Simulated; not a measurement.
Reaction: C2H4O2 (methyl formate, SMILES COC=O) → C2H4O2 (SMILES CC(=O)O)
Each species at its own B3LYP-D3(BJ)/def2-TZVP minimum, one conformer.

Total energies in hartree. UHF or UKS for unpaired electrons; spin-orbit terms are left out. Correlated methods leave the cores frozen. No relativity.

```csv
species,HF/cc-pVTZ,CCSD(T)/cc-pVTZ,HF/cc-pVQZ,CCSD(T)/cc-pVQZ,CCSD(T)/cc-pVDZ,CCSDT(Q)/cc-pVDZ
"1: C2H4O2 (methyl formate, SMILES COC=O)",-227.87667,-228.72616,-227.89377,-228.79724,-228.49069,-228.49325
2: C2H4O2 (SMILES CC(=O)O),-227.90250,-228.75241,-227.91968,-228.82409,-228.51669,-228.51919
```

Question: Work out the isomerisation energy (electronic) in kcal/mol: take Hartree-Fock from cc-pVQZ, extrapolate the CCSD(T) correlation energy as X^-3 (X = 3, 4), and add CCSDT(Q) - CCSD(T) in cc-pVDZ. 1 hartree = 627.51 kcal/mol.

Answer: 
Species 1: correlation (64·(-0.90347) - 27·(-0.84949))/37 = -0.94286; step -0.00256; E1 = -227.89377 + (-0.94286) + (-0.00256) = -228.83919
Species 2: correlation (64·(-0.90441) - 27·(-0.84991))/37 = -0.94418; step -0.00250; E2 = -227.91968 + (-0.94418) + (-0.00250) = -228.86636
-1·E1 +1·E2 = -0.02717 hartree = -17.0 kcal/mol.
